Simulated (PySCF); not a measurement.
Gas-phase reaction: 4 SnH2F2 + C2H4 + 2 C = 4 SnH2 + 2 CH2FCF3

Method: PySCF energies (xtb for GFN2) plus ideal-gas RRHO corrections (1 bar). † marks an energy on the PBE0/def2-TZVP geometry and frequencies; other levels use their own. CCSD(T) freezes the core. Open shells (unrestricted): C (multiplicity 3, electronic degeneracy 9); the rest are closed-shell singlets. GFN2 has no spin-polarisation term. Spin-orbit splitting is ignored; it lowers the true energy and changes the entropy of C. B3LYP is the form with VWN-RPA correlation. Sn: scalar-relativistic def2 core potential, no spin-orbit coupling. SnH2F2, SnH2: computed as isolated molecules; such fragments, hydroxides, amides, oligomers or adducts are transient or little studied in the gas. CCSD(T) isn't extrapolated to the basis-set limit; its ΔH°(298 K) is -563.2 kJ in def2-SVP and -426.1 kJ in def2-TZVPP. The harmonic model lacks anharmonicity and excited electronic states, which grow with temperature; levels with a mode under 35 cm⁻¹ are left out. Internal rotation in CH2FCF3 is treated as a harmonic vibration of one conformer, which makes the entropy rough.

ΔH° and ΔS° at 298 K: B3LYP/def2-TZVP† -498 kJ, -153 J/K; BLYP/def2-TZVP† -493 kJ, -153 J/K; CCSD(T)/def2-TZVPP† -426 kJ, -153 J/K; GFN2-xTB -1627 kJ, -188 J/K; PBE0/def2-SVP† -805 kJ, -153 J/K.

**Question.** With the heat capacities included, give log10 K (1 bar) at 800, 1200, 1600, 1800, 2500 K from B3LYP/def2-TZVP†, BLYP/def2-TZVP†, CCSD(T)/def2-TZVPP†, GFN2-xTB, PBE0/def2-SVP†.

**Answer.** 
| T (K) | B3LYP/def2-TZVP† | BLYP/def2-TZVP† | CCSD(T)/def2-TZVPP† | GFN2-xTB | PBE0/def2-SVP† |
|---|---|---|---|---|---|
| 800 | 23.8 | 23.4 | 19.0 | 95.4 | 43.8 |
| 1200 | 12.5 | 12.3 | 9.3 | 59.5 | 25.8 |
| 1600 | 6.8 | 6.6 | 4.4 | 41.4 | 16.8 |
| 1800 | 4.9 | 4.7 | 2.8 | 35.4 | 13.8 |
| 2500 | 0.5 | 0.4 | -1.0 | 21.9 | 6.9 |
